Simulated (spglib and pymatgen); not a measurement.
The cell below is in an arbitrary setting: basis, origin, orientation and order of atoms are not standard.

```
CELL_PARAMETERS angstrom
      9.96566     0.00000    10.94932
      6.05898    -1.85365     0.00000
     12.11796     0.00000     0.00000
ATOMIC_POSITIONS crystal
  Li 0.53671 0.12428 0.48267
  Li 0.26351 0.12428 0.57227
  O  0.19391 0.12428 0.34317
  O  0.99371 0.12428 0.69197
  O  0.77921 0.12428 0.02487
  O  0.40011 0.12428 0.02747
  O  0.40721 0.12428 0.70217
  O  0.39301 0.12428 0.35277
  O  0.82861 0.12428 0.66547
  O  0.80651 0.12428 0.36297
  O  0.60631 0.12428 0.71177
  O  0.18631 0.12428 0.08797
  O  0.97161 0.12428 0.38947
  O  0.61391 0.12428 0.96697
  O  0.02101 0.12428 0.03007
  V  0.45081 0.12428 0.83097
  V  0.34941 0.12428 0.22397
  V  0.76461 0.12428 0.86817
  V  0.79151 0.12428 0.54407
  V  0.00871 0.12428 0.51087
  V  0.03561 0.12428 0.18677
```

**Question.** Find the space group, the conventional cell and the occupied Wyckoff positions.

**Answer.** Monoclinic, point group 2/m, Pearson symbol mS42; the primitive cell holds 21 atoms. Sites, in one of the equivalent choices of origin:

Space group C2/m (No. 12); a = 12.118 Å, b = 3.707 Å, c = 11.159 Å, α = 90.00°, β = 101.12°, γ = 90.00°

```csv
atom,site,symmetry,x,y,z
Li,4i,m,0.0918,0.0000,0.1366
V,4i,m,0.3542,0.0000,0.0507
V,4i,m,0.4080,0.0000,0.3914
V,4i,m,0.2948,0.0000,0.6355
O,4i,m,0.0665,0.5000,0.4285
O,4i,m,0.1818,0.0000,0.0071
O,4i,m,0.2419,0.0000,0.4064
O,4i,m,0.1235,0.0000,0.6209
O,4i,m,0.3905,0.0000,0.2062
O,4i,m,0.1533,0.5000,0.2138
O,2b,2/m,0.0000,0.5000,0.0000
```

The structure is the DFT-relaxed one (GGA, GGA+U or r2SCAN) of Materials Project entry mp-555660. By spglib and pymatgen, symprec 0.01 Å.
